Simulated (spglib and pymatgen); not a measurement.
Here is the system:

```yaml
crystal:
  lattice:
    - [4.47873, 0.00000, 0.00000]
    - [-2.23937, 3.87869, 0.00000]
    - [0.00000, 0.00000, 7.20999]
  atoms:
    - { symbol: Er, position: [0.00000, 0.00000, 0.49796] }
    - { symbol: Er, position: [0.00000, 0.00000, 0.99796] }
    - { symbol: Cu, position: [0.33333, 0.66667, 0.82661] }
    - { symbol: Cu, position: [0.66667, 0.33333, 0.32661] }
    - { symbol: Sn, position: [0.33333, 0.66667, 0.22843] }
    - { symbol: Sn, position: [0.66667, 0.33333, 0.72843] }
```

Problem. Find the space group, the conventional cell and the occupied Wyckoff positions.

Solution. Hexagonal, point group 6mm, Pearson symbol hP6; the primitive cell holds 6 atoms. Sites, in one of the equivalent choices of origin:

Space group P6₃mc (No. 186); a = 4.4787 Å, b = 4.4787 Å, c = 7.2100 Å, α = 90.00°, β = 90.00°, γ = 120.00°

```
atom  site  symmetry       x       y       z
----  ----  --------  ------  ------  ------
Er      2a       3m.  0.0000  0.0000  0.4980
Cu      2b       3m.  0.6667  0.3333  0.3266
Sn      2b       3m.  0.3333  0.6667  0.2284
```

The structure is the DFT-relaxed one (GGA, GGA+U or r2SCAN) of Materials Project entry mp-1206800. Worked out with spglib and pymatgen to 0.01 Å.
